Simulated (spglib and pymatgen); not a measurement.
Space group P6₃/mmc (No. 194); a = b = 5.5737 Å, c = 4.4908 Å, α = β = 90.00°, γ = 120.00°

| atom | site | symmetry | x | y | z |
|---|---|---|---|---|---|
| Ti | 2d | -6m2 | 0.6667 | 0.3333 | 0.2500 |
| Pt | 6h | mm2 | 0.1672 | 0.3344 | 0.2500 |

Q: Describe the stacking of atomic layers parallel to (001) and the surface mesh of an ideal cut.

A: Surface mesh 5.574 Å × 5.574 Å, angle 120.0°, area 26.90 Å². The stacking repeats (up to a lateral shift) every 4.491 Å. Layers (atoms within 0.1 Å grouped), per mesh:

```tsv
layer	height (Å)	atoms	gap to next (Å)
1	0.00	Pt3 Ti	2.25
2	2.25	Pt3 Ti	2.25
```

The structure is the DFT-relaxed one (GGA, GGA+U or r2SCAN) of Materials Project entry mp-972220. Worked out with spglib and pymatgen to 0.01 Å.
